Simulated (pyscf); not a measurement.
H₃Si–SiH₂–Si(Cl)(Cl)–Cl + hydrogen chloride (HCl) → trichlorosilane (Cl–SiH(Cl)–Cl) + H₃Si–SiH₂–Cl (four-centre exchange; singlet surface; Si–Si, Cl–H broken, H–Si, Cl–Si formed). Structures and frequencies: ωB97X-D3(BJ)/def2-SVP in PySCF. Energies in kcal/mol from the separated reactants.

| level | barrier | reaction energy |
|---|---|---|
| ωB97X-D3(BJ)/def2-TZVP | 39.7 | -17.2 |
| r²SCAN/def2-TZVP | 35.5 | -19.5 |
| B3LYP-D3(BJ)/def2-TZVP | [?] | -18.1 |
| PBE0-D3(BJ)/def2-TZVP | 36.0 | -16.6 |
| M06-2X/def2-TZVP | [?] | [?] |
| HF/def2-TZVP | 61.2 | -27.0 |

Task: Complete the blanks.

Result: 
- B3LYP-D3(BJ)/def2-TZVP, barrier: 37.5
- M06-2X/def2-TZVP, barrier: 39.3
- M06-2X/def2-TZVP, reaction energy: -21.2

The functionals in the table span 4.1 kcal/mol in this barrier, from r²SCAN to ωB97X-D3(BJ)/def2-TZVP. At the saddle there is also a short H–Si contact that neither side keeps. This is the saddle that the search found; another between the same sides may lie lower.
